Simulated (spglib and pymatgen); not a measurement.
ZnPd$_{3}$ structure problem

This cell was written in a non-standard basis with a shifted origin.

```
ZnPd3
1.0
    0.00000    -3.90765     0.00000
    5.86148    -1.95382    -3.82442
    1.95382     1.95382     3.82442
Pd Zn
6 2
Direct
  0.93427   0.14399   0.91022
  0.43427   0.89399   0.66022
  0.68427   0.01899   0.28522
  0.43427   0.39399   0.16022
  0.93427   0.64399   0.41022
  0.68427   0.51899   0.78522
  0.18427   0.76899   0.03522
  0.18427   0.26899   0.53522
```

### Question
Reduce this cell to its standard setting and name the space group.

### Answer
Tetragonal, point group 4/mmm, Pearson symbol tI8; the primitive cell holds 4 atoms. Sites, in one of the equivalent choices of origin:

Space group I4/mmm (No. 139); a = b = 3.908 Å, c = 7.649 Å, α = β = γ = 90.00°

| atom | site | symmetry | x | y | z |
|---|---|---|---|---|---|
| Zn | 2a | 4/mmm | 0.0000 | 0.0000 | 0.0000 |
| Pd | 4d | -4m2 | 0.0000 | 0.5000 | 0.2500 |
| Pd | 2b | 4/mmm | 0.0000 | 0.0000 | 0.5000 |

The structure is the DFT-relaxed one (GGA, GGA+U or r2SCAN) of Materials Project entry mp-865425. (spglib and pymatgen; tolerance 0.01 Å.)
